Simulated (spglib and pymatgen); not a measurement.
Gd$_{2}$MnNiO$_{6}$: one structure

```
Gd2MnNiO6
1.0
    5.34113     0.00000     0.00000
    0.00000     5.65200     0.00000
   -5.28190     0.00000     7.63435
Gd Mn Ni O
4 2 2 12
Direct
  0.72930   0.06565   0.24788
  0.27070   0.93435   0.75212
  0.27070   0.56565   0.25212
  0.72930   0.43435   0.74788
  0.00000   0.50000   0.50000
  0.00000   0.00000   0.00000
  0.50000   0.50000   0.00000
  0.50000   0.00000   0.50000
  0.86412   0.46275   0.25957
  0.13588   0.53725   0.74043
  0.13588   0.96275   0.24043
  0.86412   0.03725   0.75957
  0.75681   0.78738   0.44189
  0.24319   0.21262   0.55811
  0.24319   0.28738   0.05811
  0.75681   0.71262   0.94189
  0.65676   0.31101   0.45074
  0.34324   0.68899   0.54926
  0.34324   0.81101   0.04926
  0.65676   0.18899   0.95074
```

**Question.** Compute the reciprocal basis b1, b2, b3 (a_i·b_j = 2π δ_ij).

**Answer.** rows in 1/Å:
```
1.1764  0.0000  0.8139
0.0000  1.1117  0.0000
0.0000  0.0000  0.8230
```

Zone volume 1.076 Å⁻³.

**Question.** How many irreducible k-points remain of a Γ-centred 8×6×6 mesh, with time reversal?

**Answer.** 104 of 288.

Structure: Materials Project mp-1212655, relaxed with DFT. By spglib and pymatgen, symprec 0.01 Å.
